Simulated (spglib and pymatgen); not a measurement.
Here is the system:

```
Ba3IrN3
1.0
    8.17935     0.00000     0.00000
   -4.08968     7.08352     0.00000
    0.00000     0.00000     5.62739
Ba Ir N
6 2 6
Direct
  0.90140   0.63797   0.75000
  0.73658   0.09860   0.75000
  0.36203   0.26342   0.75000
  0.09860   0.36203   0.25000
  0.26342   0.90140   0.25000
  0.63797   0.73658   0.25000
  0.66667   0.33333   0.25000
  0.33333   0.66667   0.75000
  0.88618   0.57104   0.25000
  0.68487   0.11382   0.25000
  0.42896   0.31513   0.25000
  0.11382   0.42896   0.75000
  0.31513   0.88618   0.75000
  0.57104   0.68487   0.75000
```

Problem. What is the symmetry of this crystal? Give space group, standard cell and sites.

Solution. Hexagonal, point group 6/m, Pearson symbol hP14; the primitive cell holds 14 atoms. Sites, in one of the equivalent choices of origin:

Space group P6₃/m (No. 176); a = 8.1794 Å, b = 8.1794 Å, c = 5.6274 Å, α = 90.00°, β = 90.00°, γ = 120.00°

```csv
atom,site,symmetry,x,y,z
Ba,6h,m..,0.0986,0.3620,0.2500
Ir,2d,-6..,0.6667,0.3333,0.2500
N,6h,m..,0.4290,0.3151,0.2500
```

Structure: Materials Project mp-1029626, relaxed with DFT. Worked out with spglib and pymatgen to 0.01 Å.
